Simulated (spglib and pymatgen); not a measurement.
```cif
data_Cl24Cu4In4Rb8
_chemical_formula_sum 'Rb8 In4 Cu4 Cl24'
_space_group_name_H-M_alt 'Fm-3m'
_space_group_IT_number 225
_space_group_name_Hall '-F 4 2 3'
_cell_length_a 10.24725
_cell_length_b 10.24725
_cell_length_c 10.24725
_cell_angle_alpha 90.000
_cell_angle_beta 90.000
_cell_angle_gamma 90.000
loop_
_atom_site_label
_atom_site_type_symbol
_atom_site_symmetry_multiplicity
_atom_site_Wyckoff_symbol
_atom_site_fract_x
_atom_site_fract_y
_atom_site_fract_z
_atom_site_occupancy
Rb1 Rb 8 c 0.25000 0.25000 0.25000 1
In1 In 4 a 0.00000 0.00000 0.00000 1
Cu1 Cu 4 b 0.50000 0.50000 0.50000 1
Cl1 Cl 24 e 0.00000 0.00000 0.25258 1
```

Question: Do the factor-group analysis of the Γ-point phonons.

Answer: Point group m-3m, 10 atoms in the primitive cell, 30 modes. Γ = A1g + Eg + T1g + 2T2g + 5T1u + T2u. Acoustic: T1u. IR active: 4T1u. Raman active: A1g + Eg + 2T2g. Silent: T1g + T2u. (Labels as in phonopy's character tables, standard setting.)

Coordinates from mp-1113598 of the Materials Project (computed, not measured). Analysis: spglib and pymatgen, 0.01 Å.
